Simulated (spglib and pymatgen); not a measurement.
Space group C2/c (No. 15); a = 12.431 Å, b = 12.579 Å, c = 7.550 Å, α = γ = 90.00°, β = 118.67°

| atom | site | symmetry | x | y | z |
|---|---|---|---|---|---|
| K | 4e | 2 | 0.0000 | 0.0123 | 0.2500 |
| Cu | 8f | 1 | 0.2750 | 0.3427 | 0.3556 |
| Cu | 4e | 2 | 0.0000 | 0.4949 | 0.2500 |
| Cu | 4e | 2 | 0.0000 | 0.7375 | 0.2500 |
| As | 8f | 1 | 0.2327 | 0.1195 | 0.1239 |
| As | 4e | 2 | 0.0000 | 0.2763 | 0.2500 |
| O | 8f | 1 | 0.1800 | 0.0055 | 0.6326 |
| O | 8f | 1 | 0.2219 | 0.1944 | 0.3070 |
| O | 8f | 1 | 0.3874 | 0.1133 | 0.1799 |
| O | 8f | 1 | 0.1022 | 0.3787 | 0.2587 |
| O | 8f | 1 | 0.0479 | 0.2032 | 0.4664 |
| O | 8f | 1 | 0.3535 | 0.3325 | 0.1196 |

Treat the ions as point charges K +1, Cu +2, As +5, O -2: what are the Madelung potentials and the lattice sum per formula unit?

Ewald energy -819.07 eV per KCu4(AsO4)3 (-79028 kJ/mol). Potentials: K (4e) -12.73 V, Cu (8f) -26.58 V, Cu (4e at 0.000, 0.495, 0.250) -23.89 V, Cu (4e at 0.000, 0.738, 0.250) -26.07 V, As (8f) -52.52 V, As (4e) -51.87 V, O (8f at 0.180, 0.006, 0.633) 25.16 V, O (8f at 0.222, 0.194, 0.307) 27.23 V, O (8f at 0.387, 0.113, 0.180) 27.25 V, O (8f at 0.102, 0.379, 0.259) 27.35 V, O (8f at 0.048, 0.203, 0.466) 25.64 V, O (8f at 0.354, 0.333, 0.120) 26.03 V (zero of potential: the cell average). This is the point-charge term alone, without repulsion, polarisation or covalency.

The structure is the DFT-relaxed one (GGA, GGA+U or r2SCAN) of Materials Project entry mp-21578. Worked out with spglib and pymatgen to 0.01 Å.
